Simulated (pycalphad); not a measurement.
CALPHAD calculation (pycalphad, COST 507 light-alloy database (1999)), 1 atm. The database dates from 1999; later assessments differ in places, in temperatures and in the compounds included.

Question: How does the equilibrium phase assembly of Al-4.043Sn-1.949Zn (wt.%) change on cooling from 1100 K to 380 K?

Answer: 
```json
[
 {"T (K)": "924.3", "phases above": "liquid", "phases below": "fcc + liquid"},
 {"T (K)": "496.5", "phases above": "fcc + liquid", "phases below": "bct (Sn) + fcc + liquid"},
 {"T (K)": "496.4", "phases above": "bct (Sn) + fcc + liquid", "phases below": "bct (Sn) + fcc"}
]
```
Changes were sought between steps of 40 K, so a narrower field can be missed.
